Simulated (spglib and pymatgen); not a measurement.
## Y3Tl5: a form to analyse

Space group Cmcm (No. 63); a = 9.994 Å, b = 8.133 Å, c = 10.507 Å, α = 90.00°, β = 90.00°, γ = 90.00°

```csv
atom,site,symmetry,x,y,z
Y,8e,2..,0.2043,0.0000,0.0000
Y,4c,m2m,0.0000,0.6173,0.2500
Tl,8g,..m,0.2203,0.2935,0.2500
Tl,4c,m2m,0.0000,0.0062,0.2500
Tl,8f,m..,0.0000,0.3050,0.0387
```

Task: Compute the powder pattern for neutron radiation (λ = 1.5401 Å).

Result: Simulated powder pattern, neutron, λ = 1.5401 Å (kinematic, ideal powder, no thermal factors, coherent scattering alone; the 30 strongest lines at most, above 1 %, up to 2θ = 90°):

```json
[
 {"2θ (°)": "29.13", "d (Å)": "3.062", "I/Imax (%)": "8.8", "hkl": "(113)"},
 {"2θ (°)": "29.54", "d (Å)": "3.021", "I/Imax (%)": "11", "hkl": "(221)"},
 {"2θ (°)": "33.09", "d (Å)": "2.704", "I/Imax (%)": "100", "hkl": "(222)"},
 {"2θ (°)": "33.67", "d (Å)": "2.659", "I/Imax (%)": "21", "hkl": "(312)"},
 {"2θ (°)": "34.10", "d (Å)": "2.627", "I/Imax (%)": "36", "hkl": "(004)"},
 {"2θ (°)": "34.23", "d (Å)": "2.616", "I/Imax (%)": "25", "hkl": "(130)"},
 {"2θ (°)": "35.90", "d (Å)": "2.498", "I/Imax (%)": "26", "hkl": "(400)"},
 {"2θ (°)": "38.36", "d (Å)": "2.344", "I/Imax (%)": "19", "hkl": "(223)"},
 {"2θ (°)": "38.88", "d (Å)": "2.314", "I/Imax (%)": "20", "hkl": "(313)"},
 {"2θ (°)": "45.38", "d (Å)": "1.996", "I/Imax (%)": "6.2", "hkl": "(041)"},
 {"2θ (°)": "49.09", "d (Å)": "1.854", "I/Imax (%)": "18", "hkl": "(134)+(241)"},
 {"2θ (°)": "50.35", "d (Å)": "1.810", "I/Imax (%)": "21", "hkl": "(404)"},
 {"2θ (°)": "55.32", "d (Å)": "1.659", "I/Imax (%)": "9.3", "hkl": "(243)"},
 {"2θ (°)": "57.20", "d (Å)": "1.609", "I/Imax (%)": "24", "hkl": "(530)"},
 {"2θ (°)": "60.20", "d (Å)": "1.535", "I/Imax (%)": "8.1", "hkl": "(152)"},
 {"2θ (°)": "60.39", "d (Å)": "1.531", "I/Imax (%)": "22", "hkl": "(226)"},
 {"2θ (°)": "62.75", "d (Å)": "1.479", "I/Imax (%)": "9.4", "hkl": "(622)"},
 {"2θ (°)": "63.61", "d (Å)": "1.461", "I/Imax (%)": "8.4", "hkl": "(045)"},
 {"2θ (°)": "65.38", "d (Å)": "1.426", "I/Imax (%)": "7.9", "hkl": "(515)"},
 {"2θ (°)": "66.30", "d (Å)": "1.408", "I/Imax (%)": "36", "hkl": "(352)+(027)"},
 {"2θ (°)": "68.29", "d (Å)": "1.372", "I/Imax (%)": "29", "hkl": "(534)"},
 {"2θ (°)": "69.07", "d (Å)": "1.358", "I/Imax (%)": "9.0", "hkl": "(712)"},
 {"2θ (°)": "69.25", "d (Å)": "1.355", "I/Imax (%)": "9.8", "hkl": "(227)"},
 {"2θ (°)": "69.59", "d (Å)": "1.349", "I/Imax (%)": "11", "hkl": "(317)"},
 {"2θ (°)": "72.33", "d (Å)": "1.305", "I/Imax (%)": "12", "hkl": "(713)"},
 {"2θ (°)": "75.25", "d (Å)": "1.261", "I/Imax (%)": "10", "hkl": "(445)"},
 {"2θ (°)": "82.00", "d (Å)": "1.174", "I/Imax (%)": "11", "hkl": "(247)+(138)"},
 {"2θ (°)": "82.80", "d (Å)": "1.164", "I/Imax (%)": "9.4", "hkl": "(822)"},
 {"2θ (°)": "85.07", "d (Å)": "1.139", "I/Imax (%)": "6.9", "hkl": "(065)"},
 {"2θ (°)": "86.67", "d (Å)": "1.122", "I/Imax (%)": "14", "hkl": "(356)+(029)"}
]
```

The structure is the DFT-relaxed one (GGA, GGA+U or r2SCAN) of Materials Project entry mp-1207757. (spglib and pymatgen; tolerance 0.01 Å.)
